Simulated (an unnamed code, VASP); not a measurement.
# Cross-check of TiTeS (1T-TiSTe monolayer) between VASP and the unnamed code, part 2 of 2

Wanted: the spread between two codes on one cell, functional and k mesh. Of the first pair: The structure shown is the start of the unnamed-code relaxation below; VASP solves that cell, so the two are compared at the walk's first step.

VASP 6.6.1 and the unnamed code.

So far: Set-up; the unnamed code: relaxation, PBE with D3(BJ); VASP: single point, PBE with D3(BJ), start cell, pair 1.

## 3. VASP: single point, PBE with D3(BJ), start cell, pair 1 (continued)

Level of this step: PBE with D3(BJ), no spin polarisation; plane waves and PAW (Te, Ti_sv, S) (VASP).

Numbers of over 12 decimals in the logs are rounded to 6 here.

Parts of OUTCAR (step 3):

```text
ion  position               nearest neighbor table
   1  0.667  0.333  0.455-   2 2.84   2 2.84   2 2.84
   2  0.000  0.000  0.507-   3 2.51   3 2.51   3 2.51   1 2.84   1 2.84   1 2.84
   3  0.333  0.667  0.545-   2 2.51   2 2.51   2 2.51

  LATTYP: Found a hexagonal cell.
 ALAT       =     3.5800000000
 C/A-ratio  =    10.5507678771

 Subroutine GETGRP returns: Found  6 space group operations
 (whereof  6 operations were pure point group operations)

The static configuration has the point symmetry C_3v.

 Found     19 irreducible k-points:

   k-points           NKPTS =     19   k-points in BZ     NKDIM =     19   number of bands    NBANDS=     18

   dimension x,y,z NGX =    24 NGY =   24 NGZ =  250
   dimension x,y,z NGXF=    48 NGYF=   48 NGZF=  500

   ENCUT  =  400.0 eV  29.40 Ry    5.42 a.u.   5.84  5.84 61.60*2*pi/ulx,y,z

   NELECT =      24.0000    total number of electrons

 k-points in reciprocal lattice and weights: Automatic mesh
   0.00000000  0.00000000  0.00000000       0.007
   0.08333333 -0.00000000  0.00000000       0.042
   0.16666667  0.00000000  0.00000000       0.042
   0.25000000  0.00000000  0.00000000       0.042
   0.33333333 -0.00000000  0.00000000       0.042
   0.41666667 -0.00000000  0.00000000       0.042
   0.50000000  0.00000000  0.00000000       0.021
   0.08333333  0.08333333  0.00000000       0.042
   0.16666667  0.08333333  0.00000000       0.083
[...]
0.33333333  0.25000000  0.00000000       0.083
   0.33333333  0.33333333  0.00000000       0.014

 dipolmoment           0.000000      0.000000      0.053567 electrons x Angstroem

 average (electrostatic) potential at core
       1 -97.4703       2 -85.0849       3 -94.5629

 E-fermi :  -3.2056

 k-point     1 :       0.0000    0.0000    0.0000
  band No.  band energies     occupation
    ...
      6     -15.1147      2.00000
      7      -7.7034      2.00000
      8      -5.4390      2.00000
      9      -5.4390      2.00000
     10      -5.2440      2.00000
     11      -2.8021      0.00062
     12      -2.8021      0.00062
     13      -2.4800      0.00000
     14      -2.2603      0.00000
     15      -2.2603      0.00000
    ...

 k-point     2 :       0.0833   -0.0000    0.0000
  band No.  band energies     occupation
    ...
      7      -7.6178      2.00000
      8      -5.7798      2.00000
      9      -5.4344      2.00000
     10      -4.9897      2.00000
     11      -3.2664      1.54215
     12      -3.0237      0.05119
     13      -2.6583      0.00004
     14      -2.0820      0.00000
     15      -2.0516      0.00000
     16      -0.4448      0.00000
    ...

 k-point     3 :       0.1667    0.0000    0.0000
  band No.  band energies     occupation
    ...
      8      -6.2299      2.00000
      9      -5.4335      2.00000
     10      -4.8501      2.00000
     11      -4.3162      2.00000
     12      -3.3543      1.90270
     13      -2.7832      0.00043
     14      -1.9906      0.00000
     15      -1.8925      0.00000
     16      -0.9313      0.00000
     17      -0.3062      0.00000
    ...

 Edisp (eV)   -0.90911

  Total      -2.56442    -2.56442    -3.58919     0.00000     0.00000     0.00000
  in kB      -9.80023    -9.80023   -13.71651     0.00000     0.00000     0.00000
  external pressure =      -11.11 kB  Pullay stress =        0.00 kB

  energy-cutoff  :      400.00
  volume of cell :      419.24
      direct lattice vectors                 reciprocal lattice vectors
     3.580000000  0.000000000  0.000000000     0.279329609  0.161271022  0.000000000
    -1.790000000  3.100371000  0.000000000     0.000000000  0.322542044  0.000000000
     0.000000000  0.000000000 37.771749000     0.000000000  0.000000000  0.026474813

 POSITION                                       TOTAL-FORCE (eV/Angst)
 -----------------------------------------------------------------------------------
      1.79000      1.03346     17.20000        -0.000000     -0.000000      0.618014
      0.00000      0.00000     19.14768        -0.000000      0.000000      1.001951
     -0.00000      2.06691     20.57175         0.000000      0.000000     -1.619965
 -----------------------------------------------------------------------------------
    total drift:                               -0.000000     -0.000000     -0.000670

  FREE ENERGIE OF THE ION-ELECTRON SYSTEM (eV)
  ---------------------------------------------------
  free  energy   TOTEN  =       -18.9076053935 eV

  energy  without entropy=      -18.8968398305  energy(sigma->0) =      -18.90222261

 vacuum level on the upper side and lower side of the slab         2.325         1.451

 total charge
# of ion       s       p       d       tot
------------------------------------------
    1        1.393   1.958   0.036   3.387
    2        2.163   6.123   1.790  10.077
    3        1.353   2.330   0.000   3.684
--------------------------------------------------
tot          4.909  10.412   1.826  17.148

[... 3 further parts left out ...]
```

This run has no spin polarisation, so a moment on Ti, if there is one, isn't seen.

## 4. Comparison

Known differences besides the potentials themselves: the unnamed code cuts the interaction across the vacuum, VASP repeats the sheet with a dipole correction (LDIPOL); the data sets hold 34 valence electrons in the unnamed code (on its default PAW (the set named soft_2) files) and 24 in VASP; the cutoff is 420 eV in the unnamed code and 400 eV in VASP. Total energies have different zeros and are not compared.

Forces (eV/Å; atoms numbered as in POSCAR):

```
atom       unnamed x, y, z          VASP x, y, z
 Te1   0.000, 0.000, 0.633   0.000, 0.000, 0.618
 Ti2   0.000, 0.000, 1.000   0.000, 0.000, 1.002
  S3  0.000, 0.000, -1.633  0.000, 0.000, -1.620
```

The forces differ by 6.7 meV/Å r.m.s., which is 1.0 % of the r.m.s. force of 0.668 eV/Å (both taken over all components). Where the cell holds vacuum, a pressure given here is an average over it and none of the material.

## 5. The unnamed code: relaxation, PBE with D3(BJ)

This run makes the geometry at which the two programs are then compared.

The structure compared here is the end of the unnamed-code relaxation.

This is the run of step 2 again, met here at its other cell.

## 6. VASP: single point, PBE with D3(BJ), relaxed cell, pair 2

The same cell, functional, mesh and smearing now go to VASP, with its own data sets.

Input file INCAR:

```
SYSTEM = TiTeS
PREC = Accurate
ENCUT = 400
EDIFF = 1E-06
NELM = 120
ISMEAR = -1
SIGMA = 0.05
LREAL = .FALSE.
ALGO = Normal
GGA = PE
IVDW = 12
NBANDS = 18
LASPH = .TRUE.
LORBIT = 11
LWAVE = .FALSE.
LCHARG = .FALSE.
ISIF = 2
LDIPOL = .TRUE.
IDIPOL = 3
DIPOL = 0.5 0.5 0.502
LVHAR = .TRUE.
GGA_COMPAT = .FALSE.
NELMDL = -8
```

Input file POSCAR:

```
TiTeS
1.0
    3.5342152323      0.0000000000      0.0000000000
   -1.7671076161      3.0607201736      0.0000000000
    0.0000000000      0.0000000000     37.7717493305
Te Ti S
1 1 1
Direct
    0.6666666667      0.3333333333      0.4576565621
    0.0000000000      0.0000000000      0.5081799042
    0.3333333333      0.6666666667      0.5410948441
```

Input file KPOINTS:

```
Automatic mesh
0
Gamma
12 12 1
0 0 0
```

The projector-augmented-wave data sets are Te, Ti_sv and S (PBE family, release 64).

Command:

```
$ mpirun -np 1 vasp_std
```

Log:

```text
[... set-up lines as in an earlier step ...]
 entering main loop
       N       E                     dE             d eps       ncg     rms          rms(c)
DAV:   1     0.150307742702E+03    0.15031E+03   -0.91281E+03   860   0.778E+02
DAV:   2     0.229140851675E+01   -0.14802E+03   -0.14385E+03   952   0.213E+02
DAV:   3    -0.198205858085E+02   -0.22112E+02   -0.22030E+02  1226   0.754E+01
DAV:   4    -0.208296468829E+02   -0.10091E+01   -0.10051E+01   944   0.159E+01
[...]
DAV:  26    -0.181488421079E+02   -0.40310E-05   -0.35706E-08   568   0.101E-03    0.173E-03
DAV:  27    -0.181488533881E+02   -0.11280E-04   -0.60176E-07   608   0.440E-03    0.755E-04
DAV:  28    -0.181488541419E+02   -0.75380E-06   -0.26666E-08   526   0.917E-04
   1 F= -.19103737E+02 E0= -.19098176E+02  d E =-.111226E-01
```

Parts of OUTCAR (step 6):

```text
 Edisp (eV)   -0.95488

  Total      -0.05152    -0.05152    -0.03371    -0.00000     0.00000     0.00000
  in kB      -0.20202    -0.20202    -0.13218    -0.00000     0.00000     0.00000
  external pressure =       -0.18 kB  Pullay stress =        0.00 kB

 POSITION                                       TOTAL-FORCE (eV/Angst)
 -----------------------------------------------------------------------------------
      1.76711      1.02024     17.28649         0.000000      0.000000     -0.013676
      0.00000      0.00000     19.19484         0.000000      0.000000     -0.008175
     -0.00000      2.04048     20.43810        -0.000000     -0.000000      0.021851
 -----------------------------------------------------------------------------------
    total drift:                                0.000000      0.000000     -0.000062

  FREE ENERGIE OF THE ION-ELECTRON SYSTEM (eV)
  ---------------------------------------------------
  free  energy   TOTEN  =       -19.1037369394 eV

  energy  without entropy=      -19.0926142980  energy(sigma->0) =      -19.09817562

[... 1 part as in an earlier step ...]

[... 2 further parts left out ...]
[key lines of the parts left out:]
E-fermi :  -2.9358
```

## 7. Differences

What differs besides the data sets and the points named for the pairs above, as far as they apply: the data sets hold 34 valence electrons in the unnamed code (on its default PAW (the set named soft_2) files) and 24 in VASP. Total energies have different zeros and are not compared.

The largest component of a force difference here is 18 meV/Å. Where the cell holds vacuum, a pressure given here is an average over it and none of the material.

## 8. Summary of results

```
r.m.s. force difference (single point, PBE with D3(BJ), start cell, pair 1)   : 1.00 % of the r.m.s. force
r.m.s. force difference (single point, PBE with D3(BJ), relaxed cell, pair 2) : 7.6 meV/Å
```

The r.m.s. force difference is 7.6 meV/Å (single point, PBE with D3(BJ), relaxed cell, pair 2), within the 12 meV/Å picked in this series as the mark of a large difference. The data sets hold unlike numbers of valence electrons (34 in the unnamed code and 24 in VASP), so part of the differences may come from the potentials. How closely two codes agree says nothing of how well the functional describes the real material.

[Lines on the potential files, build, host, timing and source positions are cut from VASP's logs without a mark.]

[Logs are printed without paths, hosts, clocks, repeated set-up lines and the standing remarks that a program may print on its own settings, such as how far it seeks lower states.]

[Hosts, paths, dates, database ids (printed as entryN), source tags and the programs' standing remarks are cut or masked in the printed files.]

[VASP runs that did not converge can be left out without a line of their own.]
